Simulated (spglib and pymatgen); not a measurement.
The cell below is in an arbitrary setting: basis, origin, orientation and order of atoms are not standard.

```
K7NbAs4
1.0
   -2.39070     4.03206    11.46137
   -4.73854    -2.75362    -7.33660
    2.65679   -13.69442    -8.00670
As K Nb
8 14 2
Direct
  0.14739   0.26274   0.30580
  0.95919   0.67624   0.10230
  0.33799   0.78224   0.10230
  0.74039   0.26274   0.89880
  0.33799   0.64824   0.60230
  0.14739   0.37954   0.80580
  0.95919   0.99664   0.60230
  0.74039   0.37954   0.39880
  0.16339   0.82894   0.60230
  0.61359   0.62184   0.38560
  0.04699   0.79324   0.31900
  0.64559   0.17234   0.60230
  0.64559   0.87334   0.10230
  0.16339   0.25234   0.10230
  0.04699   0.62184   0.81900
  0.87549   0.82454   0.81330
  0.61359   0.79324   0.88560
  0.45349   0.25894   0.89130
  0.87549   0.25894   0.31330
  0.45349   0.82454   0.39130
  0.37489   0.34064   0.60230
  0.37489   0.16364   0.10230
  0.03899   0.49124   0.10230
  0.03899   0.34124   0.60230
```

Task: Determine the space group and list the independent atoms.

Result: Orthorhombic, point group mm2, Pearson symbol oP24; the primitive cell holds 24 atoms. Sites, in one of the equivalent choices of origin:

Space group Pmn2₁ (No. 31); a = 10.265 Å, b = 9.158 Å, c = 8.335 Å, α = β = γ = 90.00°

```tsv
atom	site	symmetry	x	y	z
K	4b	1	0.2167	0.1643	0.2072
K	4b	1	0.2110	0.5328	0.3730
K	2a	m..	0.0000	0.3385	0.6626
K	2a	m..	0.0000	0.0383	0.8741
K	2a	m..	0.0000	0.8995	0.3919
Nb	2a	m..	0.5000	0.3250	0.4985
As	2a	m..	0.5000	0.3170	0.1995
As	4b	1	0.2965	0.1916	0.5936
As	2a	m..	0.0000	0.4102	0.0783
```

The structure is the DFT-relaxed one (GGA, GGA+U or r2SCAN) of Materials Project entry mp-18361. (spglib and pymatgen; tolerance 0.01 Å.)
